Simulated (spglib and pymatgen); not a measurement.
Space group P-62m (No. 189); a = 6.486 Å, b = 6.486 Å, c = 3.636 Å, α = 90.00°, β = 90.00°, γ = 120.00°

| atom | site | symmetry | x | y | z |
|---|---|---|---|---|---|
| Mn | 3f | m2m | 0.0000 | 0.2466 | 0.0000 |
| Nb | 3g | m2m | 0.4152 | 0.4152 | 0.5000 |
| Si | 1b | -62m | 0.0000 | 0.0000 | 0.5000 |
| Si | 2c | -6.. | 0.3333 | 0.6667 | 0.0000 |

### Question
List the spots of the zero-order Laue zone for the beam along [210].

### Answer
one of each Friedel pair, out to 0.93 1/Å (kinematic intensities, thin crystal, no double diffraction; above 0.5 % of the strongest):

```
hkl      g (1/Å)  d (Å)  I (%)
-------  -------  -----  -----
001        0.275  3.636    1.0
1 -2 0     0.308  3.243    2.5
1 -2 1     0.413  2.420     49
1 -2 -1    0.413  2.420     49
002        0.550  1.818    100
2 -4 0     0.617  1.622    4.0
1 -2 2     0.631  1.586    1.2
1 -2 -2    0.631  1.586    1.2
2 -4 1     0.675  1.481    1.8
2 -4 -1    0.675  1.481    1.8
2 -4 2     0.826  1.210    1.8
2 -4 -2    0.826  1.210    1.8
1 -2 3     0.881  1.135    9.5
1 -2 -3    0.881  1.135    9.5
3 -6 0     0.925  1.081    8.8
```

Structure: Materials Project mp-7829, relaxed with DFT. Analysis: spglib and pymatgen, 0.01 Å.
